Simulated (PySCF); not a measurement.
Gas-phase reaction: TeF₆ + O ⇌ TeF₄ + F₂O

Computed with PySCF and rigid-rotor harmonic-oscillator thermochemistry at 1 bar. † marks an energy on the PBE0/def2-TZVP geometry and frequencies; other levels use their own. Open shells (unrestricted): O (multiplicity 3, electronic degeneracy 9); the rest are closed-shell singlets. Spin-orbit splitting is ignored; it lowers the true energy and changes the entropy of O. Te: scalar-relativistic def2 core potential, no spin-orbit coupling. The harmonic model lacks anharmonicity and excited electronic states, which grow with temperature; levels with a mode under 35 cm⁻¹ are left out.

| level | ΔE electronic, kJ | ΔH°(298 K), kJ | ΔS°(298 K), J/K | ΔG°(1800 K), kJ |
|---|---|---|---|---|
| BLYP/def2-TZVP† | 76 | 74 | 75 | -39 |
| PBE/def2-SVP | 54 | 51 | 74 | -59 |
| PBE/def2-TZVP† | 89 | 87 | 75 | -26 |
| PBE0/def2-TZVP | 188 | 185 | 75 | 72 |
| r2SCAN/def2-TZVP† | 192 | 189 | 75 | 76 |
ΔH° is lowest at PBE/def2-SVP and highest at r2SCAN/def2-TZVP†. No reference value is set beside these.
